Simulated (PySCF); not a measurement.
Gas-phase reaction: 3 AlOF + 2 H → 2 AlOH + AlF₃ + O

Method: PySCF energies plus ideal-gas RRHO corrections (1 bar). The comparison is the NASA 1993 polynomial table, which mixes measured and estimated data. After a fit of one offset per element over all species, the range-separated, M06-2X, PBE0/def2-QZVP and CCSD(T)/def2-TZVPP enthalpies, where run, lie to one side of the table for AlOF (+153 kJ/mol): a fault of the table's entry, another state or a shared error of the levels is possible; this was not checked at source. † marks an energy on the PBE0/def2-TZVP geometry and frequencies. MP2 freezes the core. Open shells (unrestricted): H (multiplicity 2), O (multiplicity 3); the rest are closed-shell singlets. Spin-orbit splitting is ignored; it lowers the true energy and changes the entropy of O. For this reaction the table lies outside the span of B3LYP, CCSD(T), M06-2X, MP2, PBE0, r2SCAN, ωB97M-V, ωB97X-V in their largest bases here; which side is off was not settled. MP2 isn't extrapolated to the basis-set limit. The table's entry may be an old estimate for AlOF, AlOH, AlF₃ (not checked at source).

MP2/def2-TZVPP† gives ΔH°(298 K) = -350.9 kJ.

Q: What does PBE0/def2-QZVP† give, and where does the table lie?

A: PBE0/def2-QZVP†: -490.5 kJ. Table: -11.2 kJ.
